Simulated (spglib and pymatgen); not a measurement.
```cif
data_O16Se4Te4
_chemical_formula_sum 'Te4 Se4 O16'
_space_group_name_H-M_alt 'Ima2'
_space_group_IT_number 46
_space_group_name_Hall 'I 2 -2a'
_cell_length_a 6.74241
_cell_length_b 12.51789
_cell_length_c 4.41764
_cell_angle_alpha 90.000
_cell_angle_beta 90.000
_cell_angle_gamma 90.000
loop_
_atom_site_label
_atom_site_type_symbol
_atom_site_symmetry_multiplicity
_atom_site_Wyckoff_symbol
_atom_site_fract_x
_atom_site_fract_y
_atom_site_fract_z
_atom_site_occupancy
Te1 Te 4 b 0.25000 0.13857 0.00112 1
Se1 Se 4 b 0.75000 0.12875 0.26141 1
O1 O 4 b 0.25000 0.20260 0.39130 1
O2 O 8 c 0.06284 0.64188 0.49600 1
O3 O 4 b 0.25000 0.00427 0.33138 1
```

Question: Describe the stacking of atomic layers parallel to (100) and the surface mesh of an ideal cut.

Answer: Surface mesh 4.418 Å × 12.518 Å, angle 90.0°, area 55.30 Å². The stacking repeats (up to a lateral shift) every 3.371 Å. Layers (atoms within 0.1 Å grouped), per mesh:

| layer | height (Å) | atoms | gap to next (Å) |
|---|---|---|---|
| 1 | 0.00 | O4 Se2 Te2 | 1.26 |
| 2 | 1.26 | O2 | 0.85 |
| 3 | 2.11 | O2 | 1.26 |

Structure: Materials Project mp-1539101, relaxed with DFT. (spglib and pymatgen; tolerance 0.01 Å.)
